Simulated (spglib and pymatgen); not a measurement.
Here is the system:

```cif
data_Ge4Lu4Ru4
_chemical_formula_sum 'Lu4 Ge4 Ru4'
_space_group_name_H-M_alt 'P 1'
_space_group_IT_number 1
_cell_length_a 6.88563
_cell_length_b 4.32787
_cell_length_c 7.15838
_cell_angle_alpha 90.000
_cell_angle_beta 90.000
_cell_angle_gamma 90.000
loop_
_space_group_symop_operation_xyz
  'x, y, z'
loop_
_atom_site_label
_atom_site_type_symbol
_atom_site_fract_x
_atom_site_fract_y
_atom_site_fract_z
_atom_site_occupancy
Lu1 Lu 0.98922 0.25000 0.80729 1
Lu2 Lu 0.01078 0.75000 0.19271 1
Lu3 Lu 0.51078 0.75000 0.30729 1
Lu4 Lu 0.48922 0.25000 0.69271 1
Ge1 Ge 0.29411 0.25000 0.10834 1
Ge2 Ge 0.70589 0.75000 0.89166 1
Ge3 Ge 0.20589 0.75000 0.60834 1
Ge4 Ge 0.79411 0.25000 0.39166 1
Ru1 Ru 0.84361 0.75000 0.56099 1
Ru2 Ru 0.15639 0.25000 0.43901 1
Ru3 Ru 0.65639 0.25000 0.06099 1
Ru4 Ru 0.34361 0.75000 0.93901 1
```

**Question.** What is the symmetry of this crystal? Give space group, standard cell and sites.

**Answer.** Orthorhombic, point group mmm, Pearson symbol oP12; the primitive cell holds 12 atoms. Sites, in one of the equivalent choices of origin:

Space group Pnma (No. 62); a = 6.8856 Å, b = 4.3279 Å, c = 7.1584 Å, α = β = γ = 90.00°

| atom | site | symmetry | x | y | z |
|---|---|---|---|---|---|
| Lu | 4c | .m. | 0.0108 | 0.7500 | 0.1927 |
| Ge | 4c | .m. | 0.2941 | 0.2500 | 0.1083 |
| Ru | 4c | .m. | 0.1564 | 0.2500 | 0.4390 |

Structure: Materials Project mp-22051, relaxed with DFT. Analysis: spglib and pymatgen, 0.01 Å.
